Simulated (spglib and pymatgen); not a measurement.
**AlAg2 in Cmcm**

Space group Cmcm (No. 63); a = 8.711 Å, b = 4.940 Å, c = 4.585 Å, α = β = γ = 90.00°

```csv
atom,site,symmetry,x,y,z
Al,4c,m2m,0.0000,0.1775,0.7500
Ag,8g,..m,0.1610,0.3147,0.2500
```

Do the factor-group analysis of the Γ-point phonons.

Point group mmm, 6 atoms in the primitive cell, 18 modes. Γ = 3Ag + 3B1g + B2g + 2B3g + Au + 2B1u + 3B2u + 3B3u. Acoustic: B1u + B2u + B3u. IR active: B1u + 2B2u + 2B3u. Raman active: 3Ag + 3B1g + B2g + 2B3g. Silent: Au. (Labels as in phonopy's character tables, standard setting.)

Structure: Materials Project mp-985805, relaxed with DFT. Analysis: spglib and pymatgen, 0.01 Å.
